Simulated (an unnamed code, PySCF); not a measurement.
Bond stretch in Be₂, singlet.

Levels of theory: NEVPT4(SD) = FIC NEVPT4(SD) on CASSCF(4,8)/cc-pVTZ, frozen core in the unnamed code; MRCISD+Q = unnamed code with FIC MRCISD+Q on CASSCF(4,8)/cc-pVTZ, frozen core; UKS-r2SCAN = PySCF with unrestricted r2SCAN/cc-pVTZ.

Total energies in hartree (comparable only within one method and basis):

```tsv
R / Å	NEVPT4(SD)	MRCISD+Q	UKS-r2SCAN
1.87	-29.21258	-29.21357	-29.29649
2.04	-29.22899	-29.22988	-29.31074
2.15	-29.23426	-29.23511	-29.31481
2.26	-29.23698	-29.23780	-29.31630
2.40	-29.23834	-29.23910	-29.31582
2.42	-29.23841	-29.23916	-29.31560
2.52	-29.23850	-29.23922	-29.31419
2.64	-29.23827	-29.23894	-29.31207
2.68	-29.23816	-29.23881	-29.31133
2.76	-29.23792	-29.23854	-29.30985
2.91	-29.23753	-29.23810	-29.30725
3.11	-29.23720	-29.23771	-29.30435
3.42	-29.23702	-29.23748	-29.30113
3.75	-29.23699	-29.23740	-29.29898
4.12	-29.23694	-29.23733	-29.29765
4.52	-29.23686	-29.23723	-29.29695
5.06	-29.23675	-29.23711	-29.29655
5.52	-29.23667	-29.23702	-29.29643
6.20	-29.23660	-29.23694	-29.29638
6.77	-29.23656	-29.23691	-29.29639
7.42	-29.23654	-29.23688	-29.29640
```

The unrestricted determinant behind UKS-r2SCAN is spin-contaminated at 1.87 to 3.11 Å (<S²> up to 0.8, against 0.00 for a pure singlet).
